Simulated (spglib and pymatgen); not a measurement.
```cif
data_Al2P2
_chemical_formula_sum 'Al2 P2'
_space_group_name_H-M_alt 'P63mc'
_space_group_IT_number 186
_space_group_name_Hall 'P 6c -2c'
_cell_length_a 3.86348
_cell_length_b 3.86348
_cell_length_c 6.34144
_cell_angle_alpha 90.000
_cell_angle_beta 90.000
_cell_angle_gamma 120.000
loop_
_atom_site_label
_atom_site_type_symbol
_atom_site_symmetry_multiplicity
_atom_site_Wyckoff_symbol
_atom_site_fract_x
_atom_site_fract_y
_atom_site_fract_z
_atom_site_occupancy
Al1 Al 2 b 0.33333 0.66667 0.00007 1
P1 P 2 b 0.33333 0.66667 0.37493 1
```

Question: How many optical modes are there at Γ, of which symmetry, and which show in IR and Raman spectra?

Answer: Point group 6mm, 4 atoms in the primitive cell, 12 modes. Γ = 2A1 + 2B1 + 2E1 + 2E2. Acoustic: A1 + E1. IR active: A1 + E1. Raman active: A1 + E1 + 2E2. Silent: 2B1. (Labels as in phonopy's character tables, standard setting.)

Coordinates from mp-8880 of the Materials Project (computed, not measured). Analysis: spglib and pymatgen, 0.01 Å.
